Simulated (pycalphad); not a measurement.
Source of the numbers: pycalphad with the COST 507 light-alloy database (1999); pressure 1 atm. The data set is of 1999 and partly superseded. Amounts are mole fractions of atoms. Diffusion is slow at the low end, where real alloys seldom reach equilibrium.

Q: Give the equilibrium state of Al-6.85Li-2.16Mg (at.%) at 380 K.

A: fcc, fraction 0.847, with 0.76 Li, 1.5 Mg at.%; ALLI, fraction 0.131, with 47.5 Li, <0.01 Mg at.%; ALMG_BETA, fraction 0.022, with no Li, 38.9 Mg at.%.

Q: Give the equilibrium state of Al-6.85Li-2.16Mg (at.%) at 540 K.

A: fcc, fraction 0.925, with 3.6 Li, 2.3 Mg at.%; ALLI, fraction 0.075, with 46.9 Li, 0.02 Mg at.%.

Database names, with the compositions (at.%) that they take in these runs: ALLI: Al 52 Li 47; ALMG_BETA: Al 61 Mg 39. An entry "none" or "no" means that the model of the phase leaves that element out.
